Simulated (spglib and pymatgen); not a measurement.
Space group Pmn2₁ (No. 31); a = 11.1167 Å, b = 5.0255 Å, c = 8.3167 Å, α = β = γ = 90.00°

```
atom  site  symmetry       x       y       z
----  ----  --------  ------  ------  ------
Cu      4b         1  0.2489  0.2315  0.7459
N       2a       m..  0.0000  0.2321  0.7892
N       4b         1  0.2095  0.2275  0.4145
N       2a       m..  0.0000  0.7733  0.2159
O       4b         1  0.0966  0.8460  0.1442
O       4b         1  0.2846  0.0222  0.9415
O       4b         1  0.0967  0.3362  0.8438
O       2a       m..  0.0000  0.6491  0.3420
O       4b         1  0.3002  0.6175  0.0339
O       2a       m..  0.0000  0.0478  0.6929
O       4b         1  0.2132  0.3160  0.2759
```

Question: List the strongest reflections for Ag Kα radiation (λ = 0.560885 Å).

Answer: Simulated powder pattern, Ag Kα, λ = 0.560885 Å (kinematic, ideal powder, no thermal factors, no anomalous dispersion; the 30 strongest lines at most, above 1 %, up to 2θ = 30°):

| 2θ (°) | I/Imax (%) | hkl |
|---|---|---|
| 5.78 | 64 | (200) |
| 7.48 | 100 | (011) |
| 7.73 | 36 | (002) |
| 9.46 | 12 | (211) |
| 9.51 | 5.1 | (301) |
| 10.45 | 5.0 | (112) |
| 11.58 | 20 | (400) |
| 11.60 | 6.4 | (212) |
| 12.82 | 12 | (020) |
| 13.27 | 9.3 | (013) |
| 13.80 | 17 | (411) |
| 13.94 | 13 | (402) |
| 14.07 | 7.5 | (220) |
| 14.49 | 12 | (213) |
| 14.99 | 16 | (022) |
| 15.00 | 7.8 | (501) |
| 15.50 | 5.7 | (004)+(320) |
| 16.08 | 16 | (222) |
| 16.56 | 11 | (204) |
| 17.31 | 5.3 | (420) |
| 17.65 | 14 | (413) |
| 18.97 | 7.4 | (611) |
| 18.98 | 11 | (422) |
| 19.40 | 7.9 | (404)+(520) |
| 21.00 | 5.7 | (224)+(132) |
| 21.28 | 6.9 | (215) |
| 23.31 | 5.0 | (233) |
| 23.32 | 5.4 | (424) |
| 23.57 | 5.6 | (415) |
| 24.49 | 6.4 | (811) |

Coordinates from mp-640926 of the Materials Project (computed, not measured). Analysis: spglib and pymatgen, 0.01 Å.
